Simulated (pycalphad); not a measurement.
Source of the numbers: pycalphad with the COST 507 light-alloy database (1999); pressure 1 atm. These are 1990s assessments: newer ones move some temperatures and phases. Kinetics are ignored, which matters at the lower temperatures.

Molar enthalpy of Al-1.21Mn-2.55Fe (at.%) in equilibrium (SER reference):

```tsv
T (K)	H (kJ/mol)	phases
1850	55.34	liquid
1775	52.92	liquid
1700	50.50	liquid
1625	48.08	liquid
1550	45.67	liquid
1475	43.26	liquid
1400	40.85	liquid
1325	38.45	liquid
1250	36.05	liquid
1175	33.65	liquid
1100	31.26	liquid
1025	27.85	liquid + AL13FE4
950	23.67	liquid + AL6MN + AL13FE4
875	11.48	fcc + AL6MN + AL13FE4
800	9.04	fcc + AL6MN + AL13FE4
725	6.73	fcc + AL6MN + AL13FE4
650	4.52	fcc + AL6MN + AL13FE4
575	2.38	fcc + AL6MN
500	0.32	fcc + AL6MN
```

Cooling from 1100 K to 875 K, across the freezing range, releases 19.8 kJ/mol, or 705 J/g. The slope is 32 J/(mol K) in the liquid and 33 J/(mol K) just below the solidus, where it includes any heat of precipitation. Liquidus 1080 K, solidus 927 K. Changes were sought between steps of 75 K, so a narrower field can be missed.

Database names, with the compositions (at.%) that they take in these runs: AL13FE4: Al 76 Fe 21 Mn 1-3; AL6MN: Al 86 Fe 7-10 Mn 5-7.
